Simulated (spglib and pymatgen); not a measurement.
This cell was written in a non-standard basis with a shifted origin.

```
CELL_PARAMETERS angstrom
      6.62382     0.00000     0.00000
      9.93573    -3.41820    -4.89461
      3.31191     3.41820   -14.68383
ATOMIC_POSITIONS crystal
  Bi 0.11332 0.16457 0.65026
  Bi 0.15084 0.88643 0.40964
  Bi 0.15084 0.38643 0.90964
  Bi 0.11332 0.66457 0.15026
  K  0.02180 0.83064 0.83509
  K  0.27089 0.95610 0.96054
  K  0.02180 0.33064 0.33509
  K  0.27089 0.45610 0.46054
  Pb 0.16562 0.13773 0.14218
  Pb 0.64962 0.63773 0.64218
  Pb 0.16562 0.63773 0.64218
  Pb 0.64962 0.13773 0.14218
```

What is the symmetry of this crystal? Give space group, standard cell and sites.

Orthorhombic, point group mm2, Pearson symbol oI12; the primitive cell holds 6 atoms. Sites, in one of the equivalent choices of origin:

Space group Imm2 (No. 44); a = 6.6238 Å, b = 6.8364 Å, c = 9.7892 Å, α = β = γ = 90.00°

```csv
atom,site,symmetry,x,y,z
K,2a,mm2,0.0000,0.0000,0.0005
K,2b,mm2,0.5000,0.0000,0.2514
Bi,4d,m..,0.0000,0.2594,0.3617
Pb,4c,.m.,0.2420,0.5000,0.1373
```

The structure is the DFT-relaxed one (GGA, GGA+U or r2SCAN) of Materials Project entry mp-1223510. Worked out with spglib and pymatgen to 0.01 Å.
